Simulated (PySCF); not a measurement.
A structure optimised at PBE-D3(BJ)/def2-SVP, used in a PySCF frequency run:

```xyz
9

Zr     0.0000     0.0000     0.0000
O      1.1194     1.1194    -1.1194
H      1.6761     1.6761    -1.6761
O     -1.1194     1.1194     1.1194
H     -1.6761     1.6761     1.6761
O     -1.1194    -1.1194    -1.1194
H     -1.6761    -1.6761    -1.6761
O      1.1194    -1.1194     1.1194
H      1.6761    -1.6761     1.6761
```

Task: Write its SMILES, formula and point group.

Result: [OH][Zr]([OH])([OH])[OH], H4O4Zr, Td

Task: What are its rotational constants (standard atomic weights)?

Result: 2.7612, 2.7612, 2.7612 GHz
